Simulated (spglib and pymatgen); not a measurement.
Space group Cm (No. 8); a = 8.211 Å, b = 16.230 Å, c = 3.656 Å, α = γ = 90.00°, β = 101.41°

```json
[
 {"atom": "Ca", "site": "4b", "symmetry": "1", "x": "0.2779", "y": "0.1811", "z": "0.6707"},
 {"atom": "Ca", "site": "4b", "symmetry": "1", "x": "0.1502", "y": "0.3858", "z": "0.3338"},
 {"atom": "La", "site": "2a", "symmetry": "m", "x": "0.0044", "y": "0.0000", "z": "0.0010"},
 {"atom": "B", "site": "4b", "symmetry": "1", "x": "0.4614", "y": "0.3038", "z": "0.0889"},
 {"atom": "B", "site": "2a", "symmetry": "m", "x": "0.3899", "y": "0.0000", "z": "0.7098"},
 {"atom": "O", "site": "4b", "symmetry": "1", "x": "0.4713", "y": "0.2288", "z": "0.2730"},
 {"atom": "O", "site": "4b", "symmetry": "1", "x": "0.1033", "y": "0.1482", "z": "0.0962"},
 {"atom": "O", "site": "4b", "symmetry": "1", "x": "0.3081", "y": "0.3306", "z": "0.8915"},
 {"atom": "O", "site": "2a", "symmetry": "m", "x": "0.3263", "y": "0.5000", "z": "0.4179"},
 {"atom": "O", "site": "4b", "symmetry": "1", "x": "0.4747", "y": "0.0745", "z": "0.7571"},
 {"atom": "O", "site": "2a", "symmetry": "m", "x": "0.2168", "y": "0.0000", "z": "0.6145"}
]
```

### Question
How many optical modes are there at Γ, of which symmetry, and which show in IR and Raman spectra?

### Answer
Point group m, 18 atoms in the primitive cell, 54 modes. Γ = 29A' + 25A''. Acoustic: 2A' + A''. IR active: 27A' + 24A''. Raman active: 27A' + 24A''. Silent: none. (Labels as in phonopy's character tables, standard setting.)

Coordinates from mp-6076 of the Materials Project (computed, not measured). (spglib and pymatgen; tolerance 0.01 Å.)
